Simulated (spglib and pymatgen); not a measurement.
Ca₂Cu₆P₅: tetragonal, a = 3.9918 Å, b = 3.9918 Å, c = 24.4094 Å, α = 90.00°, β = 90.00°, γ = 90.00°.

Problem. Give the spacings of the planes (2 3 -2) and (0 3 -2) and the angle between them.

Solution. d(2 3 -2) = 1.103 Å, d(0 3 -2) = 1.323 Å, angle between normals 33.5°; both lie in the zone [023].

Problem. Compute d for (2 -2 1) and (120) and their interplanar angle.

Solution. d(2 -2 1) = 1.409 Å, d(120) = 1.785 Å, angle between normals 108.4°; both lie in the zone [-2 1 6].

Problem. Give the spacings of the planes (123) and (210) and the angle between them.

Solution. d(123) = 1.744 Å, d(210) = 1.785 Å, angle between normals 38.6°; both lie in the zone [-1 2 -1].

Structure: Materials Project mp-28660, relaxed with DFT. (spglib and pymatgen; tolerance 0.01 Å.)
